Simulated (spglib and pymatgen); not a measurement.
## RbIn₄ in I4/mmm

```cif
data_In8Rb2
_chemical_formula_sum 'Rb2 In8'
_space_group_name_H-M_alt 'I4/mmm'
_space_group_IT_number 139
_space_group_name_Hall '-I 4 2'
_cell_length_a 4.93846
_cell_length_b 4.93846
_cell_length_c 12.73466
_cell_angle_alpha 90.000
_cell_angle_beta 90.000
_cell_angle_gamma 90.000
loop_
_atom_site_label
_atom_site_type_symbol
_atom_site_symmetry_multiplicity
_atom_site_Wyckoff_symbol
_atom_site_fract_x
_atom_site_fract_y
_atom_site_fract_z
_atom_site_occupancy
Rb1 Rb 2 a 0.00000 0.00000 0.00000 1
In1 In 4 e 0.00000 0.00000 0.38604 1
In2 In 4 d 0.00000 0.50000 0.25000 1
```

Question: How many optical modes are there at Γ, of which symmetry, and which show in IR and Raman spectra?

Answer: Point group 4/mmm, 5 atoms in the primitive cell, 15 modes. Γ = A1g + B1g + 2Eg + 3A2u + 3Eu. Acoustic: A2u + Eu. IR active: 2A2u + 2Eu. Raman active: A1g + B1g + 2Eg. Silent: none. (Labels as in phonopy's character tables, standard setting.)

Coordinates from mp-21477 of the Materials Project (computed, not measured). Analysis: spglib and pymatgen, 0.01 Å.
